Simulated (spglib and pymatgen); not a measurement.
```cif
data_Bi2Rh2
_chemical_formula_sum 'Bi2 Rh2'
_space_group_name_H-M_alt 'P63/mmc'
_space_group_IT_number 194
_space_group_name_Hall '-P 6c 2c'
_cell_length_a 4.13417
_cell_length_b 4.13417
_cell_length_c 5.68695
_cell_angle_alpha 90.000
_cell_angle_beta 90.000
_cell_angle_gamma 120.000
loop_
_atom_site_label
_atom_site_type_symbol
_atom_site_symmetry_multiplicity
_atom_site_Wyckoff_symbol
_atom_site_fract_x
_atom_site_fract_y
_atom_site_fract_z
_atom_site_occupancy
Bi1 Bi 2 c 0.33333 0.66667 0.25000 1
Rh1 Rh 2 a 0.00000 0.00000 0.00000 1
```

### Question
Decompose the zone-centre vibrations into irreducible representations and say which are IR or Raman active.

### Answer
Point group 6/mmm, 4 atoms in the primitive cell, 12 modes. Γ = B1g + E2g + 2A2u + B2u + 2E1u + E2u. Acoustic: A2u + E1u. IR active: A2u + E1u. Raman active: E2g. Silent: B1g + B2u + E2u. (Labels as in phonopy's character tables, standard setting.)

### Question
State what symmetry allows for the dielectric, piezoelectric and elastic tensors.

### Answer
| Item | Result |
|---|---|
| Point group | 6/mmm |
| Centre of inversion | yes |
| Chiral (Sohncke) group | no |
| Spontaneous polarisation | forbidden |
| Dielectric tensor | 2 independent; non-zero ε11, ε22, ε33 |
| Piezoelectric tensor | all zero |
| Elastic tensor | 5 independent; non-zero C11, C12, C13, C22, C23, C33, C44, C55, C66 |

(Cartesian frame: a along x, b in the xy plane; Voigt indices.)

The structure is the DFT-relaxed one (GGA, GGA+U or r2SCAN) of Materials Project entry mp-1064554. By spglib and pymatgen, symprec 0.01 Å.
